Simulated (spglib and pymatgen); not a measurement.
BaZrO₃: one structure

```
CELL_PARAMETERS angstrom
     -2.97696     2.97696     4.21394
      2.97696    -2.97696     4.21394
      2.97696     2.97696    -4.21394
ATOMIC_POSITIONS crystal
  Ba 0.75000 0.25000 0.50000
  Ba 0.25000 0.75000 0.50000
  Zr 0.00000 0.00000 0.00000
  Zr 0.50000 0.50000 0.00000
  O  0.75000 0.75000 0.00000
  O  0.25000 0.25000 0.00000
  O  0.23937 0.73937 0.97874
  O  0.76063 0.26063 0.02126
  O  0.73937 0.76063 0.50000
  O  0.26063 0.23937 0.50000
```

Question: Give it as an XYZ file.

Answer: 
```xyz
10
Lattice="-2.9770 2.9770 4.2139 2.9770 -2.9770 4.2139 2.9770 2.9770 -4.2139" Properties=species:S:1:pos:R:3 pbc="T T T"
Ba     0.0000     2.9770     2.1070
Ba     2.9770     0.0000     2.1070
Zr     0.0000     0.0000     0.0000
Zr     0.0000     0.0000     4.2139
O      0.0000     0.0000     6.3209
O      0.0000     0.0000     2.1070
O      4.4022     1.4252     0.0000
O     -1.4252     1.5518     4.2139
O      1.5518     1.4252     4.2139
O      1.4252     1.5518     0.0000
```

Coordinates from mp-1019544 of the Materials Project (computed, not measured). (spglib and pymatgen; tolerance 0.01 Å.)
